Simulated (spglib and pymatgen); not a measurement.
```yaml
crystal:
  lattice:
    - [0.00000, 4.44993, 4.44993]
    - [4.44993, 0.00000, 4.44993]
    - [4.44993, 4.44993, 0.00000]
  atoms:
    - { symbol: K, position: [0.25000, 0.25000, 0.25000] }
    - { symbol: K, position: [0.75000, 0.75000, 0.75000] }
    - { symbol: B, position: [0.86256, 0.13744, 0.86256] }
    - { symbol: B, position: [0.13744, 0.86256, 0.13744] }
    - { symbol: B, position: [0.86256, 0.13744, 0.13744] }
    - { symbol: B, position: [0.13744, 0.86256, 0.86256] }
    - { symbol: B, position: [0.86256, 0.86256, 0.13744] }
    - { symbol: B, position: [0.13744, 0.13744, 0.86256] }
    - { symbol: H, position: [0.72686, 0.72686, 0.27314] }
    - { symbol: H, position: [0.27314, 0.27314, 0.72686] }
    - { symbol: H, position: [0.27314, 0.72686, 0.72686] }
    - { symbol: H, position: [0.72686, 0.27314, 0.27314] }
    - { symbol: H, position: [0.72686, 0.27314, 0.72686] }
    - { symbol: H, position: [0.27314, 0.72686, 0.27314] }
```

Task: Give it as an XYZ file.

Result: 
```xyz
14
Lattice="0.0000 4.4499 4.4499 4.4499 0.0000 4.4499 4.4499 4.4499 0.0000" Properties=species:S:1:pos:R:3 pbc="T T T"
K      2.2250     2.2250     2.2250
K      6.6749     6.6749     6.6749
B      4.4499     7.6767     4.4499
B      4.4499     1.2232     4.4499
B      1.2232     4.4499     4.4499
B      7.6767     4.4499     4.4499
B      4.4499     4.4499     7.6767
B      4.4499     4.4499     1.2232
H      4.4499     4.4499     6.4689
H      4.4499     4.4499     2.4309
H      6.4689     4.4499     4.4499
H      2.4309     4.4499     4.4499
H      4.4499     6.4689     4.4499
H      4.4499     2.4309     4.4499
```

Coordinates from mp-23950 of the Materials Project (computed, not measured). By spglib and pymatgen, symprec 0.01 Å.
